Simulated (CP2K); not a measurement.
Band structure of RbPdF3 (Pm-3m, 5 atoms in the cell).

```
RbPdF3
1.0
    4.34568     0.00000     0.00000
    0.00000     4.34568     0.00000
    0.00000     0.00000     4.34568
Rb Pd F
1 1 3
Direct
  0.50000   0.50000   0.50000
  0.00000   0.00000   0.00000
  0.00000   0.50000   0.00000
  0.50000   0.00000   0.00000
  0.00000   0.00000   0.50000
```

Method of the run: CP2K with LDA (Pade form), GPW, DZVP-MOLOPT-SR-GTH basis, GTH-PADE potentials (GTH_POTENTIALS).

Settings: CUTOFF = 550 Ry; REL_CUTOFF = 50 Ry; SMEAR/METHOD = FERMI_DIRAC; ELECTRONIC_TEMPERATURE = 1160.45 K; KPOINTS/SCHEME = MONKHORST-PACK 10 10 10; GAMMA_CENTERED = T; XC_FUNCTIONAL = PADE; Rb/BASIS_SET = DZVP-MOLOPT-SR-GTH; Rb/POTENTIAL = GTH-PADE-q9; Pd/BASIS_SET = DZVP-MOLOPT-SR-GTH; Pd/POTENTIAL = GTH-PADE-q18; F/BASIS_SET = DZVP-MOLOPT-SR-GTH; F/POTENTIAL = GTH-PADE-q7; METHOD = GPW.

The starting cell comes from a database of computed structures (which also holds hypothetical and non-ambient phases and stackings), without a prior relaxation at this level. Spin polarisation is off. Values carry the incompleteness of an atom-centred basis.

Levels in eV from the Fermi level, bands 21 to 26:
```json
[
 {"point": "Γ", "21": "-1.89", "22": "-1.89", "23": "-1.89", "24": "-1.40", "25": "-1.40", "26": "2.67"},
 {"point": "X", "21": "-1.87", "22": "-1.39", "23": "-1.06", "24": "-1.06", "25": "0.06", "26": "5.69"},
 {"point": "M", "21": "-1.06", "22": "-1.06", "23": "-0.78", "24": "-0.69", "25": "1.43", "26": "6.29"},
 {"point": "R", "21": "-0.66", "22": "-0.66", "23": "-0.66", "24": "1.44", "25": "1.44", "26": "6.50"}
]
```

Bands cross the Fermi level along this path, so the cell is metallic at this level.

Higher empty bands are left out: an atom-centred basis made for the valence describes them poorly.
